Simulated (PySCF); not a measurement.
Gas-phase reaction: 3 (CH3)2Si + (CH3)2SiH2 = 4 H2CSiH2 + C4H10 (isobutane)

Method: PySCF energies plus ideal-gas RRHO corrections (1 bar). † marks an energy on the PBE0/def2-TZVP geometry and frequencies; other levels use their own. 6-31G* has spherical d functions here. All species are closed-shell singlets. B3LYP is the form with VWN-RPA correlation. No R ln 2 is added for the mirror-image form of (CH3)2Si. (CH3)2Si, H2CSiH2: computed as isolated molecules; such fragments, hydroxides, amides, oligomers or adducts are transient or little studied in the gas. The harmonic model lacks anharmonicity and excited electronic states, which grow with temperature; levels with a mode under 35 cm⁻¹ are left out. Internal rotation in (CH3)2Si, (CH3)2SiH2, C4H10 (isobutane) is treated as a harmonic vibration of one conformer, which makes the entropy rough.

ΔH° and ΔS° at 298 K: B3LYP/6-31G* 288 kJ, 78 J/K; B3LYP/def2-TZVP† 273 kJ, 85 J/K; BLYP/def2-TZVP† 243 kJ, 85 J/K.

With the heat capacities included, give log10 K (1 bar) at 500, 600, 1200, 1600, 2000 K from B3LYP/6-31G*, B3LYP/def2-TZVP†, BLYP/def2-TZVP†.


| T (K) | B3LYP/6-31G* | B3LYP/def2-TZVP† | BLYP/def2-TZVP† |
|---|---|---|---|
| 500 | -26.1 | -24.2 | -21.0 |
| 600 | -21.1 | -19.5 | -16.9 |
| 1200 | -8.8 | -7.9 | -6.6 |
| 1600 | -5.7 | -5.0 | -4.0 |
| 2000 | -3.9 | -3.3 | -2.5 |
